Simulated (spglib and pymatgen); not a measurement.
**Sn$_{2}$SeS: one structure**

Given:

```xyz
8
Lattice="4.0385 0.0000 0.0000 0.0000 4.6518 0.0000 0.0000 0.0000 11.4896" Properties=species:S:1:pos:R:3 pbc="T T T"
Sn     0.0000     0.4902     7.0942
Sn     0.0000     4.1615     1.3493
Sn     2.0192     1.6680     4.3324
Sn     2.0192     2.9838    10.0772
Se     0.0000     3.5204     4.0530
Se     0.0000     1.1314     9.7978
S      2.0192     3.4634     7.4997
S      2.0192     1.1884     1.7549
```

Reduce this cell to its standard setting and name the space group.

Orthorhombic, point group mm2, Pearson symbol oP8; the primitive cell holds 8 atoms. Sites, in one of the equivalent choices of origin:

Space group Pmc2₁ (No. 26); a = 4.038 Å, b = 4.652 Å, c = 11.490 Å, α = β = γ = 90.00°

```
atom  site  symmetry       x       y       z
----  ----  --------  ------  ------  ------
Sn      2a       m..  0.0000  0.1054  0.6174
Sn      2b       m..  0.5000  0.3586  0.3771
Se      2a       m..  0.0000  0.2432  0.8527
S       2b       m..  0.5000  0.2555  0.1527
```

Coordinates from mp-1218960 of the Materials Project (computed, not measured). By spglib and pymatgen, symprec 0.01 Å.
